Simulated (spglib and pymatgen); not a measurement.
Fe(SiP)4 structure problem

Space group P1 (No. 1); a = 4.8685 Å, b = 5.5377 Å, c = 6.0547 Å, α = 85.37°, β = 68.38°, γ = 70.41°

```json
[
 {"atom": "Fe", "site": "1a", "symmetry": "1", "x": "0.9996", "y": "0.9999", "z": "0.0000"},
 {"atom": "Si", "site": "1a", "symmetry": "1", "x": "0.6804", "y": "0.7770", "z": "0.2171"},
 {"atom": "Si", "site": "1a", "symmetry": "1", "x": "0.2382", "y": "0.3383", "z": "0.4311"},
 {"atom": "Si", "site": "1a", "symmetry": "1", "x": "0.3459", "y": "0.5992", "z": "0.8852"},
 {"atom": "Si", "site": "1a", "symmetry": "1", "x": "0.8466", "y": "0.9713", "z": "0.6972"},
 {"atom": "P", "site": "1a", "symmetry": "1", "x": "0.1564", "y": "0.0115", "z": "0.3093"},
 {"atom": "P", "site": "1a", "symmetry": "1", "x": "0.6335", "y": "0.3999", "z": "0.1180"},
 {"atom": "P", "site": "1a", "symmetry": "1", "x": "0.7635", "y": "0.6420", "z": "0.5646"},
 {"atom": "P", "site": "1a", "symmetry": "1", "x": "0.3291", "y": "0.2192", "z": "0.7684"}
]
```

Problem. Compute the powder pattern for Cu Kα radiation (λ = 1.54184 Å).

Solution. Simulated powder pattern, Cu Kα, λ = 1.54184 Å (kinematic, ideal powder, no thermal factors, no anomalous dispersion; the 30 strongest lines at most, above 1 %, up to 2θ = 90°):

```json
[
 {"2θ (°)": "15.76", "d (Å)": "5.622", "I/Imax (%)": "18", "hkl": "(001)"},
 {"2θ (°)": "17.02", "d (Å)": "5.211", "I/Imax (%)": "24", "hkl": "(010)"},
 {"2θ (°)": "22.97", "d (Å)": "3.872", "I/Imax (%)": "24", "hkl": "(111)"},
 {"2θ (°)": "23.84", "d (Å)": "3.732", "I/Imax (%)": "9.6", "hkl": "(011)"},
 {"2θ (°)": "31.05", "d (Å)": "2.880", "I/Imax (%)": "97", "hkl": "(1 1 -1)"},
 {"2θ (°)": "31.08", "d (Å)": "2.877", "I/Imax (%)": "100", "hkl": "(102)"},
 {"2θ (°)": "31.14", "d (Å)": "2.872", "I/Imax (%)": "96", "hkl": "(1 -1 0)"},
 {"2θ (°)": "33.88", "d (Å)": "2.646", "I/Imax (%)": "14", "hkl": "(120)"},
 {"2θ (°)": "34.85", "d (Å)": "2.574", "I/Imax (%)": "43", "hkl": "(121)"},
 {"2θ (°)": "38.80", "d (Å)": "2.321", "I/Imax (%)": "23", "hkl": "(021)"},
 {"2θ (°)": "41.26", "d (Å)": "2.188", "I/Imax (%)": "9.6", "hkl": "(212)"},
 {"2θ (°)": "45.15", "d (Å)": "2.008", "I/Imax (%)": "20", "hkl": "(220)"},
 {"2θ (°)": "46.42", "d (Å)": "1.956", "I/Imax (%)": "12", "hkl": "(1 -2 0)"},
 {"2θ (°)": "46.85", "d (Å)": "1.939", "I/Imax (%)": "16", "hkl": "(113)"},
 {"2θ (°)": "46.93", "d (Å)": "1.936", "I/Imax (%)": "9.4", "hkl": "(222)"},
 {"2θ (°)": "49.72", "d (Å)": "1.834", "I/Imax (%)": "15", "hkl": "(130)"},
 {"2θ (°)": "50.82", "d (Å)": "1.797", "I/Imax (%)": "19", "hkl": "(213)"},
 {"2θ (°)": "50.95", "d (Å)": "1.792", "I/Imax (%)": "35", "hkl": "(-2 0 1)"},
 {"2θ (°)": "50.98", "d (Å)": "1.791", "I/Imax (%)": "41", "hkl": "(0 -1 3)"},
 {"2θ (°)": "51.18", "d (Å)": "1.785", "I/Imax (%)": "41", "hkl": "(2 -1 2)+(1 -2 2)"},
 {"2θ (°)": "52.57", "d (Å)": "1.741", "I/Imax (%)": "14", "hkl": "(-1 2 1)"},
 {"2θ (°)": "52.70", "d (Å)": "1.737", "I/Imax (%)": "13", "hkl": "(030)"},
 {"2θ (°)": "52.87", "d (Å)": "1.732", "I/Imax (%)": "11", "hkl": "(2 2 -1)"},
 {"2θ (°)": "54.21", "d (Å)": "1.692", "I/Imax (%)": "11", "hkl": "(1 3 -1)"},
 {"2θ (°)": "54.84", "d (Å)": "1.674", "I/Imax (%)": "14", "hkl": "(123)"},
 {"2θ (°)": "59.16", "d (Å)": "1.562", "I/Imax (%)": "10", "hkl": "(321)"},
 {"2θ (°)": "60.01", "d (Å)": "1.541", "I/Imax (%)": "15", "hkl": "(322)"},
 {"2θ (°)": "60.76", "d (Å)": "1.524", "I/Imax (%)": "8.8", "hkl": "(-1 0 3)"},
 {"2θ (°)": "61.14", "d (Å)": "1.516", "I/Imax (%)": "11", "hkl": "(1 -2 3)"},
 {"2θ (°)": "62.44", "d (Å)": "1.487", "I/Imax (%)": "14", "hkl": "(023)"}
]
```

Coordinates from mp-9198 of the Materials Project (computed, not measured). (spglib and pymatgen; tolerance 0.01 Å.)
